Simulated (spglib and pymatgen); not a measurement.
**LiFeF$_{4}$ structure problem**

Input:

```
CELL_PARAMETERS angstrom
      6.41927    -1.96141     0.00000
      6.41927     1.96141     0.00000
     -2.08824     0.00000     6.27076
ATOMIC_POSITIONS crystal
  Li 0.19224 0.19224 0.79987
  Li 0.80776 0.80776 0.20013
  Fe 0.10897 0.10897 0.20660
  Fe 0.89103 0.89103 0.79340
  F  0.05311 0.05311 0.87269
  F  0.94689 0.94689 0.12731
  F  0.14157 0.14157 0.49867
  F  0.85843 0.85843 0.50133
  F  0.74982 0.74982 0.84267
  F  0.25018 0.25018 0.15733
  F  0.61799 0.61799 0.19141
  F  0.38201 0.38201 0.80859
```

Problem. Determine the space group and list the independent atoms.

Solution. Monoclinic, point group 2/m, Pearson symbol mS24; the primitive cell holds 12 atoms. Sites, in one of the equivalent choices of origin:

Space group C2/m (No. 12); a = 12.8385 Å, b = 3.9228 Å, c = 6.6093 Å, α = 90.00°, β = 108.42°, γ = 90.00°

```tsv
atom	site	symmetry	x	y	z
Li	4i	m	0.1922	0.0000	0.7999
Fe	4i	m	0.1090	0.0000	0.2066
F	4i	m	0.0531	0.0000	0.8727
F	4i	m	0.1416	0.0000	0.4987
F	4i	m	0.2502	0.0000	0.1573
F	4i	m	0.1180	0.5000	0.1914
```

Coordinates from mp-1176693 of the Materials Project (computed, not measured). Worked out with spglib and pymatgen to 0.01 Å.
